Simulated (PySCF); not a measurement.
Gas-phase reaction: GaI + Br₂ ⇌ GaBr + IBr

Method: PySCF energies plus ideal-gas RRHO corrections (1 bar). † marks an energy on the PBE0/def2-TZVP geometry and frequencies. All species are closed-shell singlets. B3LYP is the form with VWN-RPA correlation. I: scalar-relativistic def2 core potential, no spin-orbit coupling. Br, Ga: all electrons, no relativistic terms.

ωB97M-V/def2-TZVP† gives ΔH°(298 K) = -54 kJ.

Question: What do r2SCAN/def2-TZVP†, B3LYP/def2-TZVP†, PBE/def2-TZVP† give?

Answer: r2SCAN/def2-TZVP†: -52 kJ; B3LYP/def2-TZVP†: -52 kJ; PBE/def2-TZVP†: -48 kJ. For scale, ΔH°(298 K) is -54 kJ at this level, -55 kJ at ωB97X-V/def2-TZVP†, and runs from -56 to -36 kJ over the 18 levels computed.
